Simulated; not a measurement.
Run on TiO₂ (P4_2/mnm, 6 atoms in the cell): relaxation of cell and atoms.

Level of theory: PBE, PAW files (plane waves).

The change in words: atoms on their sites; basis.ecutwfc: 420 eV → 210 eV; relax: default → cell and atoms. Reference geometry:
```yaml
crystal:
  lattice:
    - [4.57623, 0.00000, 0.00000]
    - [0.00000, 4.57623, 0.00000]
    - [0.00000, 0.00000, 2.95112]
  atoms:
    - { symbol: Ti, position: [0.00000, 0.00000, 0.01694] }
    - { symbol: Ti, position: [0.50000, 0.50000, 0.50000] }
    - { symbol: O, position: [0.30500, 0.30500, 0.00000] }
    - { symbol: O, position: [0.80500, 0.19500, 0.50000] }
    - { symbol: O, position: [0.19500, 0.80500, 0.50000] }
    - { symbol: O, position: [0.69500, 0.69500, 0.00000] }
```

Reference input (self-consistent single point, DFT, PBE, plane waves, PAW files): basis.ecutwfc = 420 eV; kpoints.mp_grid.grid = 5 5 7; hamiltonian.xc = pbe; hamiltonian.pseudopotentials = {kind: paw} (the program's default PAW files); scf.occupations.method = fermi_dirac; scf.occupations.width = 0.05 eV. This run's input differs from it in these lines:

Input for the program:
```diff
@@ -7,3 +7,3 @@
   atoms:
-    - { symbol: Ti, position: [0.000000, 0.000000, 0.016943] }
+    - { symbol: Ti, position: [0.000000, 0.000000, 0.000000] }
     - { symbol: Ti, position: [0.500000, 0.500000, 0.500000] }
@@ -14,3 +14,3 @@
 basis:
-  ecutwfc: 420.0
+  ecutwfc: 210.0
 kpoints:
@@ -22,2 +22,4 @@
   occupations: { method: fermi_dirac, width: 0.05 }
+relax:
+  cell: {}
 output:
```

Output, abridged:

```
   [... SCF lines of the steps left out ...]
relax step   1: F+E_penalty+E_count = -7257.92268413 eV  Δ(F+E_penalty+E_count) = +0.000e0 eV  max|allowed force component| = 2.324e-1 eV/Å  Δτ_max = 0.0000 Å  P = +7.714 GPa  Ω = 61.802 Å³  (8 SCF iters, dr2 threshold 1.00e-7 eV, accepted)
relax step   2: F+E_penalty+E_count = -7256.36732218 eV  Δ(F+E_penalty+E_count) = +1.555e0 eV  max|allowed force component| = 1.731e-1 eV/Å  Δτ_max = 0.0011 Å  P = -9.979 GPa  Ω = 63.072 Å³  energy of the carried Pulay correction = -1.548e0 eV  (6 [...]
   [... lines left out ...]
relax step 120: F+E_penalty+E_count = -7258.06651232 eV  Δ(F+E_penalty+E_count) = +1.052e-4 eV  max|allowed force component| = 2.025e-4 eV/Å  Δτ_max = 0.0001 Å  P = -0.018 GPa  Ω = 62.681 Å³  energy of the carried Pulay correction = -1.090e-4 eV  (6 [...]
relax step 121: F+E_penalty+E_count = -7258.09818173 eV  Δ(F+E_penalty+E_count) = -3.167e-2 eV  max|allowed force component| = 3.464e-4 eV/Å  Δτ_max = 0.0000 Å  P = -0.105 GPa  Ω = 62.681 Å³  stress off target by 1.15e-1 GPa  SCF on the basis [...]
basis re-selected at this cell: Δ(F+E_penalty+E_count) = -3.167e-2 eV, ΔP = -0.087 GPa vs the last step
   [... lines left out ...]
Free energy (F): -7258.098182 eV
Fermi energy:    10.051179 eV
Error: variable-cell relaxation did not converge after 121 `relax_step` rows, as none of its last 55 fresh-basis SCF(s) at a relaxed cell met both thresholds with a finite energy. The last misses `relax.cell.stress_tol`: largest allowed force component 3.46e-4 eV/Å (`relax.f_tol` 1.00e-2 eV/Å), stress off the target on the free part of the cell 1.15e-1 GPa (`relax.cell.stress_tol` 5.00e-2 GPa), F+E_penalty+E_count -7258.09818173 eV. The closest is row 20, whose structure comes with this error. Larger ratio of force or stress to its threshold at each such SCF whose figures are numbers: 55.395, 29.578, 3.487, 3.899, 3.705, 1.324, 2.122, 5.722, 2.351, 3.966, 3.783, 4.154, 5.136, [...]
   [... lines left out ...]
to start a new deck from the relaxed geometry:
  cell:  # Å, volume = 62.6774 Å³
    - [4.588335780314323, 1.5674006297342063e-35, 0.0]
    - [1.5674006297342063e-35, 4.588335780314323, 0.0]
    - [0.0, 0.0, 2.9771512234587103]
  atoms:
    - { symbol: Ti, position: [-3.3933909279753976e-20, -2.9615048098694542e-21, 0.0] }
    - { symbol: Ti, position: [0.5, 0.5, 0.49999999999999994] }
    - { symbol: O, position: [0.30400571903070756, 0.30400571903070756, 0.0] }
    - { symbol: O, position: [0.8040057190307076, 0.19599428096929256, 0.49999999999999994] }
    - { symbol: O, position: [0.19599428096929256, 0.8040057190307076, 0.49999999999999994] }
    - { symbol: O, position: [0.6959942809692924, 0.6959942809692924, 0.0] }
```

The relaxation ended unconverged. 

The starting cell has typed, rounded lattice constants, without a prior relaxation at this level. Its lattice was rescaled by up to half a per cent. The cutoff lies below the one recommended for these files.

Cost on one core of a shared machine: roughly 90 s.
